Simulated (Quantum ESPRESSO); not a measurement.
# AlAs: field gradients at the nuclei

```yaml
crystal:
  lattice:
    - [4.00239, 0.00000, 0.00000]
    - [-2.00119, 3.46617, 0.00000]
    - [0.00000, 0.00000, 6.57780]
  atoms:
    - { symbol: Al, position: [0.33333, 0.66667, 0.00068] }
    - { symbol: Al, position: [0.66667, 0.33333, 0.50068] }
    - { symbol: As, position: [0.33333, 0.66667, 0.37532] }
    - { symbol: As, position: [0.66667, 0.33333, 0.87532] }
```
Geometry: a computed entry of the Materials Project; it was not checked against measured cells. It is AlAs in P6₃mc; whether this form has been observed was not checked. Stability against distortions was not tested.

Convention: |Vzz| is the largest principal value, η_Q = (Vxx − Vyy)/Vzz, |C_Q| = |eQVzz/h|. Cores are frozen. Against all-electron runs on small test molecules, this scheme's |Vzz| missed by −8 % on As.

Quadrupole moments taken as inputs (sizes, barn, from the tables of PySCF and pymatgen): ²⁷Al 0.1466, ⁷⁵As 0.314.

**Question.** What do the calculations give at each independent site (field gradients by the PAW reconstruction of the field gradient on a scalar-relativistic PBE ground state (a modified build of Quantum ESPRESSO, JTH datasets), 20 Ha, k-mesh 7×7×4 through Γ)?

**Answer.** 
```json
[
 {"site": "Al (atoms 1, 2)", "site symmetry": "3m", "Vzz (10²¹ V/m²)": "under 0.2", "η_Q": "–", "∣C_Q∣ (MHz)": "under 0.69 (²⁷Al)"},
 {"site": "As (atoms 3, 4)", "site symmetry": "3m", "Vzz (10²¹ V/m²)": "0.85", "η_Q": "0.00", "∣C_Q∣ (MHz)": "6.43 (⁷⁵As)"}
]
```
